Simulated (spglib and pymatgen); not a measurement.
# ScOF: a form to analyse

Space group P2₁/c (No. 14); a = 5.284 Å, b = 4.883 Å, c = 5.745 Å, α = γ = 90.00°, β = 91.28°

| atom | site | symmetry | x | y | z |
|---|---|---|---|---|---|
| Sc | 4e | 1 | 0.2190 | 0.4903 | 0.3293 |
| O | 4e | 1 | 0.0818 | 0.2255 | 0.1002 |
| F | 4e | 1 | 0.5746 | 0.2744 | 0.3849 |

Q: Which lines does a powder of this crystal give with Cu Kα radiation (λ = 1.54184 Å)?

A: Simulated powder pattern, Cu Kα, λ = 1.54184 Å (kinematic, ideal powder, no thermal factors, no anomalous dispersion; the 30 strongest lines at most, above 1 %, up to 2θ = 90°):

```
2θ (°)  d (Å)  I/Imax (%)       hkl
------  -----  ----------  --------
23.92   3.720          71     (011)
29.16   3.063          68  (-1 1 1)
29.57   3.021         100     (111)
31.15   2.872         7.2     (002)
33.94   2.642         8.9     (200)
35.24   2.547         9.4  (-1 0 2)
35.93   2.500         5.4     (102)
38.76   2.323          26     (210)
39.92   2.258          23  (-1 1 2)
40.54   2.225          21     (112)
41.65   2.169          24  (-2 1 1)
47.27   1.923          14     (202)
48.97   1.860          13     (022)
50.93   1.793          41     (220)
51.26   1.782          25     (013)
51.88   1.762          36  (-1 2 2)
52.38   1.747          21     (122)
58.29   1.583          17     (311)
61.11   1.516          18  (-3 0 2)
61.37   1.511         5.8     (222)
61.68   1.504         8.4  (-1 3 1)
61.90   1.499          13     (131)
62.23   1.492          10  (-2 1 3)
62.48   1.486         6.9     (302)
63.58   1.463         8.2     (213)
64.95   1.436         5.5     (004)
67.18   1.393         5.1  (-1 0 4)
69.61   1.351         6.2  (-2 3 1)
76.13   1.250         5.1  (-4 1 1)
78.32   1.221         6.4     (040)
```

Structure: Materials Project mp-4662, relaxed with DFT. Analysis: spglib and pymatgen, 0.01 Å.
